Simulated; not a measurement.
Breaking a bond: SiH, doublet.

- ROHF/aug-cc-pVDZ
- UHF/aug-cc-pVDZ
- UMP2 = MP2 on UHF/aug-cc-pVDZ, frozen core
- UCCSD = CCSD on UHF/aug-cc-pVDZ, frozen core
- UCCSD(T) = unnamed code with CCSD(T) on UHF/aug-cc-pVDZ, frozen core
- CASSCF(5,5)/aug-cc-pVDZ
- MRCISD+Q = FIC MRCISD+Q on CASSCF(5,5)/aug-cc-pVDZ, frozen core
- NEVPT2 = SC NEVPT2 on CASSCF(5,5)/aug-cc-pVDZ, frozen core
- NEVPT4(SD) = unnamed code with FIC NEVPT4(SD) on CASSCF(5,5)/aug-cc-pVDZ, frozen core
- UCCSDT = CCSDT on UHF/aug-cc-pVDZ, frozen core run with an electronic-structure code
- UCCSDT(Q) = CCSDT(Q) on UHF/aug-cc-pVDZ, frozen core
- UKS-CAM-B3LYP = unrestricted CAM-B3LYP/aug-cc-pVDZ run with an electronic-structure code
- UKS-B3LYP = unrestricted B3LYP/aug-cc-pVDZ
- UKS-PBE = unnamed code with unrestricted PBE/aug-cc-pVDZ
- FCI = full CI/aug-cc-pVDZ, frozen core

All curves are set to zero at 1.53 Å and compared with full CI in the same basis at 1.53, 1.57, 1.61, 1.71, 1.80, 1.94, 2.11, 2.32, 2.50, 2.76, 3.03, 3.38, 3.81, 4.14, 4.59, 5.36, 6.15 Å.

**Question.** Which method stays most parallel to full CI over these points, and which least?

**Answer.** UCCSDT(Q) has the smallest spread and ROHF the largest. In order (kcal/mol): UCCSDT(Q) 0.10, UCCSDT 0.23, MRCISD+Q 0.63, NEVPT4(SD) 1.35, UCCSD(T) 2.15, NEVPT2 2.93, UCCSD 3.40, UKS-PBE 4.10, UKS-B3LYP 5.13, CASSCF(5,5) 5.15, UKS-CAM-B3LYP 6.09, UMP2 12.93, UHF 22.52, ROHF 26.40.

Errors against full CI at some of the points (kcal/mol):

```json
[
 {"method": "UCCSDT(Q)", "1.94 Å": "0.0", "2.32 Å": "0.0", "3.03 Å": "0.0", "3.81 Å": "0.1", "6.15 Å": "0.0"},
 {"method": "UCCSDT", "1.94 Å": "0.0", "2.32 Å": "0.1", "3.03 Å": "0.2", "3.81 Å": "0.2", "6.15 Å": "0.0"},
 {"method": "MRCISD+Q", "1.94 Å": "0.0", "2.32 Å": "-0.1", "3.03 Å": "-0.4", "3.81 Å": "-0.6", "6.15 Å": "-0.1"},
 {"method": "NEVPT4(SD)", "1.94 Å": "-0.2", "2.32 Å": "-0.5", "3.03 Å": "-0.9", "3.81 Å": "-1.3", "6.15 Å": "-0.4"},
 {"method": "UCCSD(T)", "1.94 Å": "0.2", "2.32 Å": "0.8", "3.03 Å": "2.0", "3.81 Å": "0.4", "6.15 Å": "-0.1"},
 {"method": "NEVPT2", "1.94 Å": "-0.9", "2.32 Å": "-1.4", "3.03 Å": "-2.2", "3.81 Å": "-2.7", "6.15 Å": "-1.7"},
 {"method": "UCCSD", "1.94 Å": "0.5", "2.32 Å": "1.7", "3.03 Å": "2.2", "3.81 Å": "0.0", "6.15 Å": "-0.6"},
 {"method": "UKS-PBE", "1.94 Å": "-1.5", "2.32 Å": "-0.7", "3.03 Å": "2.6", "3.81 Å": "2.6", "6.15 Å": "2.3"},
 {"method": "UKS-B3LYP", "1.94 Å": "0.2", "2.32 Å": "1.9", "3.03 Å": "4.2", "3.81 Å": "4.6", "6.15 Å": "5.1"},
 {"method": "CASSCF(5,5)", "1.94 Å": "-1.3", "2.32 Å": "-2.3", "3.03 Å": "-3.6", "3.81 Å": "-4.6", "6.15 Å": "-5.1"},
 {"method": "UKS-CAM-B3LYP", "1.94 Å": "1.4", "2.32 Å": "4.6", "3.03 Å": "5.3", "3.81 Å": "4.5", "6.15 Å": "4.7"},
 {"method": "UMP2", "1.94 Å": "2.1", "2.32 Å": "8.8", "3.03 Å": "1.1", "3.81 Å": "-3.3", "6.15 Å": "-4.1"},
 {"method": "UHF", "1.94 Å": "3.4", "2.32 Å": "3.5", "3.03 Å": "-10.8", "3.81 Å": "-16.3", "6.15 Å": "-17.4"},
 {"method": "ROHF", "1.94 Å": "3.5", "2.32 Å": "9.1", "3.03 Å": "26.4", "3.81 Å": "19.8", "6.15 Å": "18.5"}
]
```

The unrestricted determinant behind UHF, UMP2, UCCSD, UCCSD(T), UCCSDT, UCCSDT(Q) is spin-contaminated at 1.16 to 1.29, 2.11 to 6.15 Å (<S²> up to 1.8, against 0.75 for a pure doublet). The unrestricted determinant behind UKS-CAM-B3LYP is spin-contaminated at 2.50 to 6.15 Å (<S²> up to 1.8, against 0.75 for a pure doublet). The unrestricted determinant behind UKS-B3LYP, UKS-PBE is spin-contaminated at 2.76 to 6.15 Å (<S²> up to 1.8, against 0.75 for a pure doublet).
